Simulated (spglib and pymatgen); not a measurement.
# Ca2V3O8: a form to analyse

Space group C2/m (No. 12); a = 11.1569 Å, b = 6.1691 Å, c = 4.8845 Å, α = γ = 90.00°, β = 111.10°

```tsv
atom	site	symmetry	x	y	z
Ca	4i	m	0.2751	0.0000	0.3395
V	2c	2/m	0.5000	0.5000	0.5000
V	4g	2	0.0000	0.2707	0.0000
O	4i	m	0.3955	0.0000	0.0401
O	4i	m	0.0987	0.0000	0.8950
O	8j	1	0.1036	0.2193	0.3880
```

Q: Which lines does a powder of this crystal give with Cu Kα1 radiation (λ = 1.54056 Å)?

A: Simulated powder pattern, Cu Kα1, λ = 1.54056 Å (kinematic, ideal powder, no thermal factors, no anomalous dispersion; the 30 strongest lines at most, above 1 %, up to 2θ = 90°):

```tsv
2θ (°)	I/Imax (%)	hkl
16.69	22	(110)
17.02	100	(200)
20.76	41	(-2 0 1)
28.03	89	(111)
29.51	23	(310)
29.87	81	(-3 1 1)
30.34	21	(201)
33.75	44	(220)
34.44	15	(400)
35.10	19	(021)
35.87	63	(-2 2 1)
36.90	14	(-2 0 2)
39.52	23	(002)
41.43	7.4	(-3 1 2)
44.36	85	(-4 2 1)
46.11	16	(112)
49.03	34	(202)
51.62	15	(330)
51.85	13	(-3 3 1)
52.01	14	(-4 2 2)
53.61	24	(-6 0 2)
55.19	45	(421)
57.87	22	(-6 2 1)
59.93	32	(040)+(-7 1 1)
59.98	12	(-3 3 2)
63.65	7.4	(132)
64.83	36	(-2 2 3)
80.98	9.1	(242)
82.28	7.7	(151)
84.58	9.7	(-6 4 2)+(403)
```

The structure is the DFT-relaxed one (GGA, GGA+U or r2SCAN) of Materials Project entry mp-1284741. Worked out with spglib and pymatgen to 0.01 Å.
